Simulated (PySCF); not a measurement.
Gas-phase reaction: B3O3H3 + 3 H2 → B(OH)3 + B2H6

Method: PySCF energies plus ideal-gas RRHO corrections (1 bar). † marks an energy on the PBE0/def2-TZVP geometry and frequencies; other levels use their own. CCSD(T) freezes the core. 6-31G* has spherical d functions here. All species are closed-shell singlets. B3LYP is the form with VWN-RPA correlation. CCSD(T) isn't extrapolated to the basis-set limit; its ΔH°(298 K) is 221.0 kJ in def2-SVP and 193.8 kJ in def2-TZVPP. The harmonic model lacks anharmonicity and excited electronic states, which grow with temperature; levels with a mode under 35 cm⁻¹ are left out. Internal rotation in B(OH)3 is treated as a harmonic vibration of one conformer, which makes the entropy rough.

ΔH° and ΔS° at 298 K: B3LYP/6-31G* 273 kJ, -175 J/K; B3LYP/def2-TZVP† 213 kJ, -176 J/K; CCSD(T)/def2-SVP† 221 kJ, -176 J/K; HF/6-31G* 293 kJ, -176 J/K; HF/def2-TZVP† 255 kJ, -176 J/K.

Question: With the heat capacities included, give log10 K (1 bar) at 600, 800, 1800, 2000, 2500 K from B3LYP/6-31G*, B3LYP/def2-TZVP†, CCSD(T)/def2-SVP†, HF/6-31G*, HF/def2-TZVP†.

Answer: 
| T (K) | B3LYP/6-31G* | B3LYP/def2-TZVP† | CCSD(T)/def2-SVP† | HF/6-31G* | HF/def2-TZVP† |
|---|---|---|---|---|---|
| 600 | -33.3 | -28.1 | -28.8 | -35.0 | -31.7 |
| 800 | -27.6 | -23.7 | -24.2 | -28.9 | -26.4 |
| 1800 | -18.1 | -16.4 | -16.6 | -18.8 | -17.6 |
| 2000 | -17.3 | -15.8 | -16.0 | -18.0 | -16.9 |
| 2500 | -15.9 | -14.6 | -14.8 | -16.5 | -15.5 |
